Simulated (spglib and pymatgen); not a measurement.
```
CELL_PARAMETERS angstrom
      4.21798     0.00000     0.00000
     -2.10899     3.65288     0.00000
      0.00000     0.00000     7.19649
ATOMIC_POSITIONS crystal
  Eu 0.00000 0.00000 0.00000
  Al 0.66667 0.33333 0.37177
  Al 0.33333 0.66667 0.62823
  Ge 0.66667 0.33333 0.73307
  Ge 0.33333 0.66667 0.26693
```

Task: Give the reciprocal lattice vectors (with 2π) and the volume of the Brillouin zone.

Result: rows in 1/Å:
```
1.4896  0.8600  0.0000
0.0000  1.7201  0.0000
0.0000  0.0000  0.8731
```

Zone volume 2.237 Å⁻³.

Task: How many irreducible k-points remain of a Γ-centred 12×12×6 mesh, with time reversal?

Result: 100 of 864.

Coordinates from mp-20151 of the Materials Project (computed, not measured). Worked out with spglib and pymatgen to 0.01 Å.
